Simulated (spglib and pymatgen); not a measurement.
```cif
data_Pm8Se12
_chemical_formula_sum 'Pm8 Se12'
_space_group_name_H-M_alt 'Pnma'
_space_group_IT_number 62
_space_group_name_Hall '-P 2ac 2n'
_cell_length_a 11.41261
_cell_length_b 4.14223
_cell_length_c 11.15556
_cell_angle_alpha 90.000
_cell_angle_beta 90.000
_cell_angle_gamma 90.000
loop_
_atom_site_label
_atom_site_type_symbol
_atom_site_symmetry_multiplicity
_atom_site_Wyckoff_symbol
_atom_site_fract_x
_atom_site_fract_y
_atom_site_fract_z
_atom_site_occupancy
Pm1 Pm 4 c 0.19327 0.25000 0.50304 1
Pm2 Pm 4 c 0.01136 0.25000 0.18706 1
Se1 Se 4 c 0.11975 0.25000 0.94431 1
Se2 Se 4 c 0.04542 0.75000 0.37424 1
Se3 Se 4 c 0.27245 0.25000 0.19802 1
```

Decompose the zone-centre vibrations into irreducible representations and say which are IR or Raman active.

Point group mmm, 20 atoms in the primitive cell, 60 modes. Γ = 10Ag + 5B1g + 10B2g + 5B3g + 5Au + 10B1u + 5B2u + 10B3u. Acoustic: B1u + B2u + B3u. IR active: 9B1u + 4B2u + 9B3u. Raman active: 10Ag + 5B1g + 10B2g + 5B3g. Silent: 5Au. (Labels as in phonopy's character tables, standard setting.)

The structure is the DFT-relaxed one (GGA, GGA+U or r2SCAN) of Materials Project entry mp-1232181. Analysis: spglib and pymatgen, 0.01 Å.
